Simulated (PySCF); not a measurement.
Gas-phase reaction: 4 Si + 4 C2H5 ⇌ 3 H3SiCCH + ethylsilane

Method: PySCF energies plus ideal-gas RRHO corrections (1 bar). † marks an energy on the PBE0/def2-TZVP geometry and frequencies. Open shells (unrestricted): Si (multiplicity 3), C2H5 (multiplicity 2); the rest are closed-shell singlets. Spin-orbit splitting is ignored; it lowers the true energy and changes the entropy of Si.

PBE0/def2-SVP† gives ΔH°(298 K) = -1432 kJ.

Question: What do M06-2X/def2-TZVP†, ωB97X-V/def2-TZVP†, HF/def2-TZVP† give?

Answer: M06-2X/def2-TZVP†: -1622 kJ; ωB97X-V/def2-TZVP†: -1636 kJ; HF/def2-TZVP†: -1049 kJ. For scale, ΔH°(298 K) is -1432 kJ at this level, -1627 kJ at ωB97M-V/def2-TZVP†, and runs from -2063 to -930 kJ over the 20 levels computed.
